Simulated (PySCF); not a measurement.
All values below come from B3LYP-D3(BJ)/def2-TZVP // BP86-D3(BJ)/def2-SVP (PySCF). Isolated molecules, 0 K electronic values unless said otherwise. One relaxed conformer stands for a flexible species; it need not be the lowest. B3LYP has the VWN-RPA correlation part, as in Gaussian. 

Reference species: [Zr(OH)4] (neutral, multiplicity 1).

```json
{
 "LUMO": "-0.29 eV",
 "HOMO": "-8.17 eV",
 "mean_distance_from_the_central_atom_to_its_bonded_neighbours": "1.940 Å",
 "coordination_number": "4"
}
```

Changed species: [Ti(OH)4] (M = Ti; the reference has M = Zr).

Problem. What does the change do to the LUMO, HOMO, mean distance from the central atom to its bonded neighbours and coordination number?

Solution. the LUMO decreases by 1.30 eV, to -1.59 eV; the HOMO falls by 0.58 eV, to -8.75 eV; the mean distance from the central atom to its bonded neighbours drops by 0.130 Å, to 1.810 Å; the coordination number hardly moves.
